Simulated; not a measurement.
## How a calculation on K3Nb (I4/mmm, 4 atoms in the cell) responds to its settings

```
CELL_PARAMETERS angstrom
     -2.77628     2.77628     6.18401
      2.77628    -2.77628     6.18401
      2.77628     2.77628    -6.18401
ATOMIC_POSITIONS crystal
  K  0.50000 0.50000 0.00000
  K  0.75000 0.25000 0.50000
  K  0.25000 0.75000 0.50000
  Nb 0.00000 0.00000 0.00000
```

Base run A: PBE run with an electronic-structure code, self-consistent single point.

Its settings: kpoints.mp_grid.grid = 6 6 6; hamiltonian.xc = pbe; hamiltonian.pseudopotentials = {kind: paw} (the program's default PAW files); scf.occupations.method = gaussian; scf.occupations.width = 0.136 eV.

The starting cell was generated: these elements placed on a structure prototype, without a prior relaxation; it need not be a known phase or ordering of this composition. Its lattice was rescaled by a random factor within 2.5 % of one. Spin polarisation is off. The program's pressure includes its estimate of the finite-basis (Pulay) stress.

ΔF is the free energy per atom less that of run A. 

```json
[
 {"run": "A", "scf.occupations.width": "0.136 eV", "ΔF (meV/atom)": "0.00", "pressure (GPa)": "-0.50", "TS (meV/atom)": "39.3"},
 {"run": "B", "scf.occupations.width": "0.002 eV", "ΔF (meV/atom)": "20.8", "pressure (GPa)": "-0.58", "TS (meV/atom)": "0.0"},
 {"run": "C", "scf.occupations.width": "0.01 eV", "ΔF (meV/atom)": "20.7", "pressure (GPa)": "-0.58", "TS (meV/atom)": "0.3"},
 {"run": "D", "scf.occupations.width": "0.025 eV", "ΔF (meV/atom)": "20.1", "pressure (GPa)": "-0.58", "TS (meV/atom)": "1.4"},
 {"run": "E", "scf.occupations.width": "0.05 eV", "ΔF (meV/atom)": "18.0", "pressure (GPa)": "-0.57", "TS (meV/atom)": "5.8"},
 {"run": "F", "scf.occupations.width": "0.1 eV", "ΔF (meV/atom)": "9.3", "pressure (GPa)": "-0.53", "TS (meV/atom)": "22.6"},
 {"run": "G", "scf.occupations.width": "0.15 eV", "ΔF (meV/atom)": "-4.2", "pressure (GPa)": "-0.48", "TS (meV/atom)": "46.6"},
 {"run": "H", "scf.occupations.width": "0.2 eV", "ΔF (meV/atom)": "-21.6", "pressure (GPa)": "-0.43", "TS (meV/atom)": "76.5"},
 {"run": "I", "scf.occupations.width": "0.3 eV", "ΔF (meV/atom)": "-65.9", "pressure (GPa)": "-0.32", "TS (meV/atom)": "149.4"},
 {"run": "J", "scf.occupations.width": "0.5 eV", "ΔF (meV/atom)": "-181.8", "pressure (GPa)": "-0.11", "TS (meV/atom)": "323.7"},
 {"run": "K", "scf.occupations.width": "0.8 eV", "ΔF (meV/atom)": "-397.5", "pressure (GPa)": "0.13", "TS (meV/atom)": "624.0"}
]
```

Run K against A: The free energy falls by 398 meV/atom and the pressure goes from -0.50 to 0.13 GPa.

Run I against A: The free energy drops by 65.9 meV/atom and the pressure goes from -0.50 to -0.32 GPa.

Keys are those of the program.
